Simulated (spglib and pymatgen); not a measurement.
Tm$_{2}$B$_{6}$Ru: a form to analyse

This cell was written in a non-standard basis with a shifted origin.

```yaml
crystal:
  lattice:
    - [9.06458, 0.00000, 0.00000]
    - [-9.06458, -11.43117, -3.62158]
    - [9.06458, 11.43117, 0.00000]
  atoms:
    - { symbol: B, position: [0.90851, 0.08063, 0.34899] }
    - { symbol: B, position: [0.52151, 0.08063, 0.69469] }
    - { symbol: B, position: [0.39641, 0.08063, 0.24399] }
    - { symbol: B, position: [0.77581, 0.08063, 0.21569] }
    - { symbol: B, position: [0.38361, 0.08063, 0.64149] }
    - { symbol: B, position: [0.63791, 0.08063, 0.16249] }
    - { symbol: B, position: [0.74931, 0.08063, 0.00819] }
    - { symbol: B, position: [0.15851, 0.08063, 0.95839] }
    - { symbol: B, position: [0.70021, 0.08063, 0.36209] }
    - { symbol: B, position: [0.80941, 0.08063, 0.71569] }
    - { symbol: B, position: [0.56721, 0.08063, 0.99509] }
    - { symbol: B, position: [0.76301, 0.08063, 0.61319] }
    - { symbol: B, position: [0.02721, 0.08063, 0.11319] }
    - { symbol: B, position: [0.45921, 0.08063, 0.49509] }
    - { symbol: B, position: [0.13221, 0.08063, 0.74399] }
    - { symbol: B, position: [0.94131, 0.08063, 0.45839] }
    - { symbol: B, position: [0.25091, 0.08063, 0.50819] }
    - { symbol: B, position: [0.05371, 0.08063, 0.66249] }
    - { symbol: B, position: [0.10571, 0.08063, 0.19469] }
    - { symbol: B, position: [0.41011, 0.08063, 0.84899] }
    - { symbol: B, position: [0.21811, 0.08063, 0.39879] }
    - { symbol: B, position: [0.35001, 0.08063, 0.14149] }
    - { symbol: B, position: [0.59221, 0.08063, 0.86209] }
    - { symbol: B, position: [0.00091, 0.08063, 0.89879] }
    - { symbol: Ru, position: [0.53911, 0.58063, 0.60769] }
    - { symbol: Ru, position: [0.26211, 0.58063, 0.10769] }
    - { symbol: Ru, position: [0.89731, 0.58063, 0.74949] }
    - { symbol: Ru, position: [0.62031, 0.58063, 0.24949] }
    - { symbol: Tm, position: [0.26251, 0.58063, 0.30139] }
    - { symbol: Tm, position: [0.48711, 0.58063, 0.84279] }
    - { symbol: Tm, position: [0.31551, 0.58063, 0.51439] }
    - { symbol: Tm, position: [0.15131, 0.58063, 0.80139] }
    - { symbol: Tm, position: [0.00811, 0.58063, 0.05579] }
    - { symbol: Tm, position: [0.67231, 0.58063, 0.01439] }
    - { symbol: Tm, position: [0.89691, 0.58063, 0.55579] }
    - { symbol: Tm, position: [0.84391, 0.58063, 0.34279] }
```

**Question.** What is the symmetry of this crystal? Give space group, standard cell and sites.

**Answer.** Orthorhombic, point group mmm, Pearson symbol oP36; the primitive cell holds 36 atoms. Sites, in one of the equivalent choices of origin:

Space group Pbam (No. 55); a = 9.065 Å, b = 11.431 Å, c = 3.622 Å, α = β = γ = 90.00°

```tsv
atom	site	symmetry	x	y	z
Tm	4g	..m	0.3216	0.4142	0.0000
Tm	4g	..m	0.4444	0.1272	0.0000
B	4h	..m	0.0540	0.0665	0.5000
B	4h	..m	0.2492	0.0796	0.5000
B	4h	..m	0.2921	0.2339	0.5000
B	4h	..m	0.1321	0.3154	0.5000
B	4h	..m	0.4832	0.2871	0.5000
B	4h	..m	0.1086	0.4702	0.5000
Ru	4g	..m	0.1385	0.1791	0.0000
```

Structure: Materials Project mp-1196973, relaxed with DFT. Worked out with spglib and pymatgen to 0.01 Å.
